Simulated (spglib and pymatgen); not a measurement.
This cell was written in a non-standard basis with a shifted origin.

```cif
data_BiDy
_chemical_formula_sum 'Bi1 Dy1'
_space_group_name_H-M_alt 'P 1'
_space_group_IT_number 1
_cell_length_a 4.46143
_cell_length_b 7.72742
_cell_length_c 4.46143
_cell_angle_alpha 54.736
_cell_angle_beta 120.000
_cell_angle_gamma 73.221
loop_
_space_group_symop_operation_xyz
  'x, y, z'
loop_
_atom_site_label
_atom_site_type_symbol
_atom_site_fract_x
_atom_site_fract_y
_atom_site_fract_z
_atom_site_occupancy
Bi1 Bi 0.26136 0.37820 0.58803 1
Dy1 Dy 0.26136 0.87820 0.08803 1
```

**Question.** Find the space group, the conventional cell and the occupied Wyckoff positions.

**Answer.** Cubic, point group m-3m, Pearson symbol cF8, rock salt structure; the primitive cell holds 2 atoms. Sites, in one of the equivalent choices of origin:

Space group Fm-3m (No. 225); a = b = c = 6.3094 Å, α = β = γ = 90.00°

```csv
atom,site,symmetry,x,y,z
Dy,4b,m-3m,0.5000,0.5000,0.5000
Bi,4a,m-3m,0.0000,0.0000,0.0000
```

Coordinates from mp-22907 of the Materials Project (computed, not measured). Analysis: spglib and pymatgen, 0.01 Å.
